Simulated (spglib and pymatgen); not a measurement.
Space group C2/m (No. 12); a = 6.6530 Å, b = 11.5336 Å, c = 6.9221 Å, α = γ = 90.00°, β = 108.91°

```
atom  site  symmetry       x       y       z
----  ----  --------  ------  ------  ------
Na      4h         2  0.5000  0.1585  0.5000
Na      2b       2/m  0.0000  0.5000  0.0000
Na      2c       2/m  0.5000  0.5000  0.5000
Zr      4g         2  0.0000  0.1682  0.0000
S       4i         m  0.2146  0.0000  0.2228
S       8j         1  0.2555  0.3196  0.2230
```

Q: Do the factor-group analysis of the Γ-point phonons.

A: Point group 2/m, 12 atoms in the primitive cell, 36 modes. Γ = 7Ag + 8Bg + 8Au + 13Bu. Acoustic: Au + 2Bu. IR active: 7Au + 11Bu. Raman active: 7Ag + 8Bg. Silent: none. (Labels as in phonopy's character tables, standard setting.)

Coordinates from mp-1210267 of the Materials Project (computed, not measured). Analysis: spglib and pymatgen, 0.01 Å.
